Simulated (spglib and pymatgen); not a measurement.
Simulated powder pattern, Fe Kα, λ = 1.93735 Å (kinematic, ideal powder, no thermal factors, no anomalous dispersion; the 14 strongest lines at most, above 1 %, up to 2θ = 90°):

```
2θ (°)  I/Imax (%)
------  ----------
21.56           34
24.48          100
26.54           26
31.56           83
32.85           49
36.38           27
40.27           28
42.57           30
43.18           18
44.34           20
47.76           18
52.85           25
58.17           23
64.91           18
```

Task: To which candidate does the pattern belong?
A. CuH4(IO4)2, P2₁/c (No. 14), a = 6.7198 Å, b = 4.8855 Å, c = 11.3367 Å, α = γ = 90.00°, β = 104.36°
B. CuH6(NCl)2, Cmcm (No. 63), a = 7.6411 Å, b = 10.5066 Å, c = 6.0121 Å, α = β = γ = 90.00°
C. CuHIO4, Pnma (No. 62), a = 10.8068 Å, b = 6.8043 Å, c = 4.8977 Å, α = β = γ = 90.00°
D. CuH12(IN)4, C2/m (No. 12), a = 11.9965 Å, b = 9.1372 Å, c = 6.6445 Å, α = γ = 90.00°, β = 110.92°

Result: D, CuH12(IN)4, C2/m (No. 12), a = 11.9965 Å, b = 9.1372 Å, c = 6.6445 Å, α = γ = 90.00°, β = 110.92°

Other candidates: CuH4(IO4)2, DFT-relaxed, Materials Project mp-756758; CuH6(NCl)2, DFT-relaxed, Materials Project mp-862687; CuHIO4, DFT-relaxed, Materials Project mp-697072.

Coordinates from mp-634716 of the Materials Project (computed, not measured). By spglib and pymatgen, symprec 0.01 Å.
